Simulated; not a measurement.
# Structural relaxation of random alloy of the hcp Co-W line, x = 0.125 (64 atoms)

Aim: bring random alloy of the hcp Co-W line, x = 0.125 (64 atoms) to a nearby minimum of the energy and see what moves.

Main program and level: unnamed code; Kohn-Sham DFT, PBE, PAW (set soft_2), plane waves.

**1. Set-up**

The cell holds 64 atoms: 56 Co and 8 W. Cell: a = 10.105 Å, b = 10.105 Å, c = 8.277 Å, α = 90.0°, β = 90.0°, γ = 120.0°. It derives from Co (hcp Co-W) and W, repeated 4×4×2. Hcp Co-W: 64 atoms, 8 of 64 Co sites given to W at random, cell and internal coordinates interpolated linearly between the end members (Vegard's rule); not relaxed, displaced by a Gaussian of 0.02 Å. Lattice constants are starting values near those of PBE.

What the set-up can't give: The host structure and its lattice constant were typed by rule, without a check against the phase diagram. No spin–orbit coupling is included, so levels derived from the heavy atoms are approximate.

**2. Single point at the start**

A single point comes first, to see the forces before anything moves.

The input, input.yaml:

```yaml
crystal:
  lattice:
    - [10.105, 0.0, 0.0]
    - [-5.0525, 8.75119, 0.0]
    - [0.0, 0.0, 8.2775]
  atoms:
    - { symbol: Co, position: [0.00252, 0.9986, 0.99872], spin: 1.7 }
    - { symbol: Co, position: [0.0822, 0.16864, 0.24444], spin: 1.7 }
    - { symbol: Co, position: [0.00258, 0.99826, 0.50077], spin: 1.7 }
    - { symbol: W, position: [0.08451, 0.17001, 0.74502] }
    - { symbol: Co, position: [0.99892, 0.24912, 0.00274], spin: 1.7 }
    - { symbol: W, position: [0.08096, 0.41627, 0.24788] }
    - { symbol: Co, position: [0.00075, 0.25133, 0.49734], spin: 1.7 }
    - { symbol: Co, position: [0.08663, 0.41873, 0.75121], spin: 1.7 }
    - { symbol: Co, position: [0.001, 0.49844, 0.9997], spin: 1.7 }
    - { symbol: Co, position: [0.08118, 0.66605, 0.25128], spin: 1.7 }
    - { symbol: Co, position: [0.99818, 0.49909, 0.49834], spin: 1.7 }
    - { symbol: Co, position: [0.08089, 0.66513, 0.74997], spin: 1.7 }
    - { symbol: W, position: [0.99806, 0.75054, 0.00401] }
    - { symbol: Co, position: [0.08458, 0.91623, 0.24786], spin: 1.7 }
    - { symbol: Co, position: [0.00046, 0.75387, 0.50012], spin: 1.7 }
    - { symbol: Co, position: [0.08229, 0.9171, 0.75507], spin: 1.7 }
    - { symbol: Co, position: [0.25094, 0.00141, 0.00073], spin: 1.7 }
    - { symbol: Co, position: [0.33133, 0.16406, 0.24916], spin: 1.7 }
    - { symbol: Co, position: [0.25026, 0.00134, 0.50203], spin: 1.7 }
    - { symbol: Co, position: [0.3355, 0.16732, 0.75214], spin: 1.7 }
    - { symbol: Co, position: [0.24994, 0.25286, 0.00124], spin: 1.7 }
    - { symbol: Co, position: [0.3333, 0.41778, 0.24982], spin: 1.7 }
    - { symbol: W, position: [0.25398, 0.25347, 0.50528] }
    - { symbol: Co, position: [0.32892, 0.41337, 0.74878], spin: 1.7 }
    - { symbol: W, position: [0.25132, 0.502, 0.00076] }
    - { symbol: Co, position: [0.32898, 0.66597, 0.252], spin: 1.7 }
    - { symbol: Co, position: [0.25133, 0.50174, 0.49946], spin: 1.7 }
    - { symbol: Co, position: [0.33315, 0.66709, 0.75099], spin: 1.7 }
    - { symbol: Co, position: [0.25053, 0.75027, 0.99838], spin: 1.7 }
    - { symbol: W, position: [0.33422, 0.91695, 0.25273] }
    - { symbol: W, position: [0.25258, 0.75042, 0.49909] }
    - { symbol: Co, position: [0.33255, 0.91763, 0.75019], spin: 1.7 }
    - { symbol: Co, position: [0.49937, 0.0001, 0.9985], spin: 1.7 }
    - { symbol: W, position: [0.5842, 0.16564, 0.25296] }
    - { symbol: Co, position: [0.50148, 0.00136, 0.49735], spin: 1.7 }
    - { symbol: Co, position: [0.58451, 0.16836, 0.7477], spin: 1.7 }
    - { symbol: Co, position: [0.49951, 0.25007, 0.99668], spin: 1.7 }
    - { symbol: Co, position: [0.58492, 0.4186, 0.24792], spin: 1.7 }
    - { symbol: Co, position: [0.49919, 0.247, 0.49991], spin: 1.7 }
    - { symbol: Co, position: [0.58142, 0.41923, 0.75099], spin: 1.7 }
    - { symbol: Co, position: [0.49907, 0.49823, 0.00308], spin: 1.7 }
    - { symbol: Co, position: [0.5851, 0.66242, 0.25299], spin: 1.7 }
    - { symbol: Co, position: [0.50361, 0.50077, 0.4971], spin: 1.7 }
    - { symbol: Co, position: [0.58484, 0.66625, 0.74854], spin: 1.7 }
    - { symbol: Co, position: [0.49819, 0.75126, 0.00192], spin: 1.7 }
    - { symbol: Co, position: [0.58269, 0.91786, 0.24724], spin: 1.7 }
    - { symbol: Co, position: [0.50164, 0.75011, 0.49955], spin: 1.7 }
    - { symbol: Co, position: [0.58412, 0.91865, 0.75181], spin: 1.7 }
    - { symbol: Co, position: [0.75121, 0.00031, 0.00019], spin: 1.7 }
    - { symbol: Co, position: [0.83482, 0.1672, 0.25165], spin: 1.7 }
    - { symbol: Co, position: [0.7466, 0.99444, 0.50251], spin: 1.7 }
    - { symbol: Co, position: [0.83817, 0.16768, 0.74976], spin: 1.7 }
    - { symbol: Co, position: [0.74959, 0.24973, 4.0e-05], spin: 1.7 }
    - { symbol: Co, position: [0.83052, 0.41548, 0.24759], spin: 1.7 }
    - { symbol: Co, position: [0.75015, 0.24932, 0.5012], spin: 1.7 }
    - { symbol: Co, position: [0.83411, 0.41892, 0.75052], spin: 1.7 }
    - { symbol: Co, position: [0.75217, 0.49567, 0.99844], spin: 1.7 }
    - { symbol: Co, position: [0.83801, 0.67244, 0.2494], spin: 1.7 }
    - { symbol: Co, position: [0.74983, 0.49948, 0.50322], spin: 1.7 }
    - { symbol: Co, position: [0.83354, 0.66822, 0.74923], spin: 1.7 }
    - { symbol: Co, position: [0.74784, 0.75072, 0.00122], spin: 1.7 }
    - { symbol: Co, position: [0.83577, 0.91641, 0.24851], spin: 1.7 }
    - { symbol: Co, position: [0.75139, 0.75055, 0.50068], spin: 1.7 }
    - { symbol: Co, position: [0.83451, 0.91932, 0.75089], spin: 1.7 }
magnetization:
  spin_polarized: true
kpoints:
  mp_grid: { grid: [2, 2, 2] }
hamiltonian:
  xc: pbe
scf:
  occupations: { method: fermi_dirac, width: 0.1 }
  lower_state_search: "off"
output:
  forces: true
```

Run with:

```sh
$ dft run input.yaml --threads 5 --pin off --max-ram 76800MiB --backend cuda --events-out ev --progress --plain --runs-dir out
```

Numbers of over 12 decimals in the logs are rounded to 6 here.

The log of the run:

```text
Engine: dft, x86_64-unknown-linux-gnu
Pseudopotentials: kind: paw
Pseudopotential: Co, paw, valence charge 17, recommended cutoff 420 eV (normal), Co.paw
Pseudopotential: W, paw, valence charge 14, recommended cutoff 420 eV (normal), W.paw
[... 5 lines on functional and potentials left out ...]
device memory: the entry about to start is reckoned to put 18.9 GiB on a device that reports 78.1 GiB free
GPU FFT provider: cuFFT
GPU libraries: cuBLAS 13.8.2, cuFFT 12.4.0, cuSOLVER 12.3.4
Crystal: 64 atoms, lattice volume = 731.986 Å³
Basis set: ecut = 420 eV, 14271 PW (Γ), exchange–correlation on 144×144×120 points (8 copies of the dense FFT grid, shifted against one another)
Bands: 696, of which v1, the nominal top of the filled ones, is band 532 counted from 1 (531 counted from 0)
Symmetry: 1 space group operations
Space group: P1 (ITA 1), of the structure as read, at distance tolerance 9.0e-5 Å
Magnetic group: BNS 1.1 (UNI 1), of the structure as read, at distance tolerance 9.0e-5 Å
k-points: 8
[... 5 lines on functional and potentials left out ...]
Initial density: superposition of atomic densities (chi_scale 0.1, normalization cell, long waves kept (reshape's long-wave potential 0.32 eV rms))
Starting moments: Σ|m| = 95.2 μB on 56 of 64 sites
Initial wavefunctions: pseudopotential atomic-orbital guess
GPU buffer pool allocated for 311040 grid points (all kernels)
GPU transforms: local potential and band sums: pruned to the plane-wave sphere, on 72×72×60
Functional: x = pbe(κ = 0.804, μ = 0.219515), c = pbe(β = 0.066725)
SCF iter   1: F=—  HF=-370191.041364 eV  |F-HF|=—  |Δ(HF+E_count)|=         —  Δρ=1.74e-1 (↑7.39e-2 ↓1.74e-1)  dr2=1.21e3  dr2_m=2.80e1  M=61.459 μB ∫|m|=67.132 μB  β_m=0.30  ethr=3.10e-3  ⟨swp⟩=4.0  Hψ=32398  notcnv=0  defer=867
preconditioner: auto → Kerker (q_TF=auto, 2.904 Å⁻¹)  [metal: Δε(μ)=0.002 eV  Ē_g=7.959 eV  σ=0.100 eV  W_gap=0.00  n_scr=282 (ndim 8)  ℏωp=32.2 eV  f_vac=0.000  D(μ)=77.15/eV (n_scr^D=1012)]
spin=Collinear: Kerker preconditioning applied to the charge; magnetization (m = ρ↑ − ρ↓) channel mixes plain (no charge-response kernel on spin).
SCF iter   2: F=—  HF=-370175.370002 eV  |F-HF|=—  |Δ(HF+E_count)|=    1.57e1  Δρ=2.26e-1 (↑1.26e-1 ↓2.26e-1)  dr2=7.99e2  dr2_m=3.78e1  M=56.735 μB ∫|m|=63.037 μB  β_m=0.30  ethr=3.10e-3  ⟨swp⟩=3.0  Hψ=22986  notcnv=0  defer=1530
SCF iter   3: F=—  HF=-370155.936515 eV  |F-HF|=—  |Δ(HF+E_count)|=    1.94e1  Δρ=1.29e-1 (↑7.81e-2 ↓1.29e-1)  dr2=6.37e2  dr2_m=8.57e0  M=60.472 μB ∫|m|=68.327 μB  β_m=0.30  ethr=3.10e-3  ⟨swp⟩=3.0  Hψ=23049  notcnv=0  defer=1387
SCF iter   4: F=—  HF=-370140.798835 eV  |F-HF|=—  |Δ(HF+E_count)|=    1.51e1  Δρ=4.68e-2 (↑3.78e-2 ↓4.68e-2)  dr2=7.80e1  dr2_m=2.65e0  M=64.082 μB ∫|m|=72.856 μB  β_m=0.30  ethr=3.10e-3  ⟨swp⟩=3.8  Hψ=17768  notcnv=0  defer=1390
SCF iter   5: F=—  HF=-370140.841325 eV  |F-HF|=—  |Δ(HF+E_count)|=   4.25e-2  Δρ=7.16e-2 (↑3.62e-2 ↓7.16e-2)  dr2=8.09e1  dr2_m=4.43e0  M=65.710 μB ∫|m|=74.658 μB  β_m=0.30  ethr=3.10e-3  ⟨swp⟩=2.6  Hψ=22851  notcnv=0  defer=1384
SCF iter   6: F=—  HF=-370138.534812 eV  |F-HF|=—  |Δ(HF+E_count)|=    2.31e0  Δρ=2.84e-2 (↑1.62e-2 ↓2.84e-2)  dr2=3.90e0  dr2_m=2.67e0  M=66.477 μB ∫|m|=76.130 μB  β_m=0.30  ethr=3.10e-3  ⟨swp⟩=2.8  Hψ=10865  notcnv=0  defer=1380
SCF iter   7: F=—  HF=-370138.813692 eV  |F-HF|=—  |Δ(HF+E_count)|=   2.79e-1  Δρ=2.71e-2 (↑1.64e-2 ↓2.71e-2)  dr2=5.17e0  dr2_m=2.04e0  M=66.532 μB ∫|m|=76.680 μB  β_m=0.30  ethr=3.66e-4  ⟨swp⟩=2.4  Hψ=15714  notcnv=0  defer=1365
SCF iter   8: F=—  HF=-370138.818260 eV  |F-HF|=—  |Δ(HF+E_count)|=   4.57e-3  Δρ=1.69e-2 (↑1.69e-2 ↓1.15e-2)  dr2=1.87e0  dr2_m=1.21e0  M=66.076 μB ∫|m|=76.759 μB  β_m=0.30  ethr=3.66e-4  ⟨swp⟩=2.1  Hψ=10396  notcnv=0  defer=1365
SCF iter   9: F=—  HF=-370138.865456 eV  |F-HF|=—  |Δ(HF+E_count)|=   4.72e-2  Δρ=1.77e-2 (↑1.31e-2 ↓1.77e-2)  dr2=9.93e-1  dr2_m=1.39e0  M=66.596 μB ∫|m|=77.500 μB  β_m=0.30  ethr=1.76e-4  ⟨swp⟩=2.1  Hψ=11978  notcnv=0  defer=1346
SCF iter  10: F=—  HF=-370138.947552 eV  |F-HF|=—  |Δ(HF+E_count)|=   8.21e-2  Δρ=1.34e-2 (↑1.11e-2 ↓1.34e-2)  dr2=2.37e-1  dr2_m=9.69e-1  M=66.634 μB ∫|m|=77.804 μB  β_m=0.30  ethr=9.33e-5  ⟨swp⟩=1.1  Hψ=9987  notcnv=0  defer=1345
[...]
spin-set hold released at iteration 11 (site moments contracting): the magnetisation degrees of freedom join the quasi-Newton model from the next iteration; the mixer history was flushed
[...]
SCF iter  35: F=—  HF=-370139.168654 eV  |F-HF|=—  |Δ(HF+E_count)|=   3.11e-6  Δρ=9.61e-5 (↑3.96e-5 ↓9.61e-5)  dr2=1.29e-4  dr2_m=6.56e-6  M=66.990 μB ∫|m|=79.126 μB  β_m=0.38  ethr=1.29e-10  ⟨swp⟩=2.0  Hψ=18919  notcnv=0  defer=1345  recentre
SCF iter  36: F=—  HF=-370139.168650 eV  |F-HF|=—  |Δ(HF+E_count)|=   4.03e-6  Δρ=1.97e-5 (↑8.19e-6 ↓1.97e-5)  dr2=4.37e-6  dr2_m=5.51e-7  M=66.991 μB ∫|m|=79.127 μB  β_m=0.36  ethr=1.29e-10  ⟨swp⟩=2.0  Hψ=18918  notcnv=0  defer=1345
SCF iter  37: F=—  HF=-370139.168649 eV  |F-HF|=—  |Δ(HF+E_count)|=   8.33e-8  Δρ=9.42e-6 (↑5.35e-6 ↓9.42e-6)  dr2=7.17e-7  dr2_m=2.21e-7  M=66.991 μB ∫|m|=79.127 μB  β_m=0.47  ethr=1.29e-10  ⟨swp⟩=1.9  Hψ=11770  notcnv=0  defer=1345
SCF iter  38: F=—  HF=-370139.168649 eV  |F-HF|=—  |Δ(HF+E_count)|=   1.95e-8  Δρ=9.90e-6 (↑5.59e-6 ↓9.90e-6)  dr2=1.14e-6  dr2_m=1.72e-7  M=66.991 μB ∫|m|=79.127 μB  β_m=0.71  ethr=6.74e-11  ⟨swp⟩=1.4  Hψ=9939  notcnv=0  defer=1345
SCF iter  39: F=—  HF=-370139.168650 eV  |F-HF|=—  |Δ(HF+E_count)|=   1.59e-7  Δρ=1.91e-5 (↑8.64e-6 ↓1.91e-5)  dr2=4.81e-6  dr2_m=3.04e-7  M=66.991 μB ∫|m|=79.127 μB  β_m=0.53  ethr=6.74e-11  ⟨swp⟩=2.0  Hψ=18235  notcnv=0  defer=1345  recentre
SCF iter  40: F=—  HF=-370139.168650 eV  |F-HF|=—  |Δ(HF+E_count)|=   1.01e-7  Δρ=2.40e-5 (↑9.78e-6 ↓2.40e-5)  dr2=7.54e-6  dr2_m=4.25e-7  M=66.991 μB ∫|m|=79.127 μB  β_m=0.33  ethr=6.74e-11  ⟨swp⟩=2.0  Hψ=17936  notcnv=0  defer=1345
SCF iter  41: F=—  HF=-370139.168650 eV  |F-HF|=—  |Δ(HF+E_count)|=   2.05e-7  Δρ=8.84e-6 (↑3.84e-6 ↓8.84e-6)  dr2=1.15e-6  dr2_m=6.41e-8  M=66.991 μB ∫|m|=79.128 μB  β_m=0.27  ethr=6.74e-11  ⟨swp⟩=2.0  Hψ=15509  notcnv=0  defer=1345
SCF iter  42: F=—  HF=-370139.168649 eV  |F-HF|=—  |Δ(HF+E_count)|=   3.48e-8  Δρ=5.87e-6 (↑2.62e-6 ↓5.87e-6)  dr2=3.59e-7  dr2_m=4.76e-8  M=66.992 μB ∫|m|=79.128 μB  β_m=0.24  ethr=6.74e-11  ⟨swp⟩=1.0  Hψ=9791  notcnv=0  defer=1345
SCF iter  43: F=—  HF=-370139.168649 eV  |F-HF|=—  |Δ(HF+E_count)|=   1.16e-9  Δρ=3.95e-6 (↑1.62e-6 ↓3.95e-6)  dr2=1.70e-7  dr2_m=1.83e-8  M=66.991 μB ∫|m|=79.128 μB  β_m=0.19  ethr=3.38e-11  ⟨swp⟩=1.0  Hψ=9791  notcnv=0  defer=1345
SCF iter  44: F=-370139.168649 eV  HF=-370139.168649 eV  |F-HF|=3.50e-8  |Δ(HF+E_count)|=   2.39e-9  Δρ=1.77e-6 (↑1.27e-6 ↓1.77e-6)  dr2=4.47e-8  dr2_m=6.35e-9  M=66.991 μB ∫|m|=79.128 μB  ethr=9.40e-12  ⟨swp⟩=2.0  Hψ=19807  notcnv=0
SCF 1 converged in 44 iterations: F = -370139.168649 eV  dr2 = 4.47e-8
  greatest PAW one-centre occupation: 1.001 electrons in one spin orbital (limit 2), on the Co atom at site 43 (counted from 0), in its partial waves of l = 1
SCF converged after 44 iterations
Magnetization: 66.9914 μB (565.4957 up, 498.5043 down)
Absolute magnetization: 79.1494 μB (∫|ρ↑−ρ↓|, with the PAW one-centre terms)
Spin contamination: 2.1142 ħ² per cell (⟨S²⟩ above its minimum at these occupations)
Per-site moments (μB) at R_I (Å): [(1.205385, 1.015403), (1.260622, 1.015173), (1.150605, 1.014307), (-0.191846, 1.016677), (1.009179, 1.015173), [...]
Free energy (F): -370139.168649 eV
Harris-Foulkes:  -370139.168649 eV  (|F-HF|=3.50e-8)
Internal energy: -370136.824858 eV  (E = F + TS)
E sigma→0 (E₀):  -370137.996754 eV
Entropy (-TS):   -2.343791 eV (-36.622 meV/atom)
Fermi energy:    19.367418 eV
--- Per-component energies (eV) ---
  E_band       = -13986.618816
  E_kinetic    = 29049.332673
  E_local      = -166976.457285  (includes V_loc(G=0)·N_el)
  E_nonlocal   = 25420.971512
  E_hartree    = 70145.008022
  E_xc         = -11050.636581
  E_vxc        = -13415.565348  (∫ρ·V_xc dr)
  E_paw        = -153341.917535  (= ΣΔE_a)
  E_vpaw       = -28354.920589  (= ΣTr[D̂ρ^β])
  E_aug_tail   = 0.004199  (compensation charges beyond the density's cutoff)
  E_ewald      = -163383.129865
  E_smearing   = -2.343791  (= −TS)
  E_closure    = -0.000000  (closes the sum)
  Σ components = -370139.168649   (vs F -370139.168649, Δ=0.00e0)
--- Forces (eV/Å), atoms counted from 1 ---
  atom   1  Co    -0.57616201     0.42984436     0.41494570
  atom   2  Co     0.38627959    -0.71501829     0.04977586
  atom   3  Co    -0.39952058    -0.44845638    -0.45597445
  atom   4  W     -0.80932215    -0.88618804     2.28528777
  atom   5  Co    -0.34550571    -0.55939245    -0.33721418
  atom   6  W     -0.54027544    -0.22413229     1.98286300
  atom   7  Co    -0.62581921    -0.17908332     0.06643599
  atom   8  Co    -0.76621615     0.25706614    -0.56658403
  atom   9  Co    -0.74448252    -0.07715172    -0.45562135
  atom  10  Co    -0.20021916    -0.11839165    -0.12620990
  atom  11  Co    -0.41177689    -0.23263852     0.43447832
  atom  12  Co     0.07650187    -0.05722824     0.01901917
  atom  13  W      0.44357090    -0.16654306    -0.36626127
  atom  14  Co    -0.52851684     0.59425275     0.57167880
[...]
atom  63  Co    -0.04116540     0.05239929     0.01793943
  atom  64  Co    -0.24987123    -0.74660266     0.01712807
  max |Σ_I F_I| component: 9.97e-6 eV/Å
```

Run time: 18 s. Hardware: 1 × NVIDIA H100 80GB HBM3 with 5 threads of AMD EPYC 7R13 (Zen 3), shared host; peak memory 1.6 GiB.

That memory is the host's; the program planned up to 18.9 GiB on the GPU.

Read from the output:

* free energy: -370139.1686 eV
* free energy per atom: -5783.4245 eV/atom
* SCF cycles: 44
* r.m.s. force component: 0.5912 eV/Å
* longest force: 2.864 eV/Å
* Fermi energy: 19.37 eV
* total moment: 66.99 μB
* absolute moment: 79.15 μB

The r.m.s. force component of 0.59 eV/Å sets the starting point.

Length of the force by element:

| element | coordination | atoms | mean length of the force (eV/Å) | spread | least | most |
| --- | --- | --- | --- | --- | --- | --- |
| Co | all | 56 | 0.598 | 0.325 | 0.069 | 1.40 |
| W | all | 8 | 2.17 | 0.664 | 0.599 | 2.86 |

[end of part 1 of 4]

[Logs are printed without paths, hosts, clocks, repeated set-up lines and the standing remarks that a program may print on its own settings, such as how far it seeks lower states.]

[Hosts, paths, dates, database ids (printed as entryN), source tags and the programs' standing remarks are cut or masked in the printed files.]
